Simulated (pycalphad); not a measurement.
**Phase fractions of Al-85.66Ti (wt.%)**

All values are pycalphad results on the COST 507 light-alloy database (1999) (1 atm), not direct measurements. The data set is of 1999 and partly superseded. Amounts are mole fractions of atoms. Kinetics are ignored, which matters at the lower temperatures.

```
T (K)  LIQUID  BCC_A2  HCP_A3  ALM_D019
-----  ------  ------  ------  --------
1480        -   1.000       -         -
1400        -       -     ___         -
1320        -       -   0.452     0.548
1240        -       -     ___       ___
560         -       -       -     1.000
```

**Question.** What belongs in the gaps?

**Answer.** 
- 1400, HCP_A3: 1.000
- 1240, HCP_A3: 0.040
- 1240, ALM_D019: 0.960

Database names, with the compositions (at.%) that they take in these runs: ALM_D019: Ti 75-77 Al 23-25. BCC_A2 is bcc; HCP_A3 is hcp.
